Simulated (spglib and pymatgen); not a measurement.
Sr$_{2}$CoClO$_{3}$ in P4/nmm

Space group P4/nmm, origin choice 1 (No. 129); a = 3.880 Å, b = 3.880 Å, c = 14.960 Å, α = 90.00°, β = 90.00°, γ = 90.00°

```csv
atom,site,symmetry,x,y,z
Sr,2c,4mm,0.0000,0.5000,0.0922
Sr,2c,4mm,0.0000,0.5000,0.3382
Co,2c,4mm,0.5000,0.0000,0.2074
Cl,2c,4mm,0.5000,0.0000,0.4205
O,2c,4mm,0.5000,0.0000,0.0735
O,4f,2mm.,0.0000,0.0000,0.2267
```

In the conventional cell, repeated periodically, the O atom at (0.0000, 0.0000, 0.2267) of the first cell is removed; no atom relaxes.

**Question.** What space group results, and how do the sites split?

**Answer.** Orthorhombic, point group mm2 (order 4, from 16), Pearson symbol oP13. Geometry alone; nothing is said of energy. Sites in one of the equivalent settings:

Space group Pmm2 (No. 25); a = 3.880 Å, b = 3.880 Å, c = 14.960 Å, α = 90.00°, β = 90.00°, γ = 90.00°

| atom | site | symmetry | x | y | z |
|---|---|---|---|---|---|
| Sr | 1b | mm2 | 0.0000 | 0.5000 | 0.0922 |
| Sr | 1c | mm2 | 0.5000 | 0.0000 | 0.9078 |
| Sr | 1b | mm2 | 0.0000 | 0.5000 | 0.3382 |
| Sr | 1c | mm2 | 0.5000 | 0.0000 | 0.6618 |
| Co | 1c | mm2 | 0.5000 | 0.0000 | 0.2073 |
| Co | 1b | mm2 | 0.0000 | 0.5000 | 0.7926 |
| Cl | 1c | mm2 | 0.5000 | 0.0000 | 0.4205 |
| Cl | 1b | mm2 | 0.0000 | 0.5000 | 0.5795 |
| O | 1b | mm2 | 0.0000 | 0.5000 | 0.9265 |
| O | 1c | mm2 | 0.5000 | 0.0000 | 0.0735 |
| O | 1d | mm2 | 0.5000 | 0.5000 | 0.7733 |
| O | 1a | mm2 | 0.0000 | 0.0000 | 0.7733 |
| O | 1d | mm2 | 0.5000 | 0.5000 | 0.2267 |

Structure: Materials Project mp-23115, relaxed with DFT. Worked out with spglib and pymatgen to 0.01 Å.
